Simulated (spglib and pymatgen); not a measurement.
# TbB₂Ru in Pnma

Space group Pnma (No. 62); a = 5.906 Å, b = 5.320 Å, c = 6.364 Å, α = 90.00°, β = 90.00°, γ = 90.00°

| atom | site | symmetry | x | y | z |
|---|---|---|---|---|---|
| Tb | 4c | .m. | 0.0092 | 0.2500 | 0.6626 |
| B | 8d | 1 | 0.3703 | 0.0846 | 0.4601 |
| Ru | 4c | .m. | 0.1820 | 0.2500 | 0.1820 |

### Question
Decompose the zone-centre vibrations into irreducible representations and say which are IR or Raman active.

### Answer
Point group mmm, 16 atoms in the primitive cell, 48 modes. Γ = 7Ag + 5B1g + 7B2g + 5B3g + 5Au + 7B1u + 5B2u + 7B3u. Acoustic: B1u + B2u + B3u. IR active: 6B1u + 4B2u + 6B3u. Raman active: 7Ag + 5B1g + 7B2g + 5B3g. Silent: 5Au. (Labels as in phonopy's character tables, standard setting.)

Coordinates from mp-1188601 of the Materials Project (computed, not measured). Analysis: spglib and pymatgen, 0.01 Å.
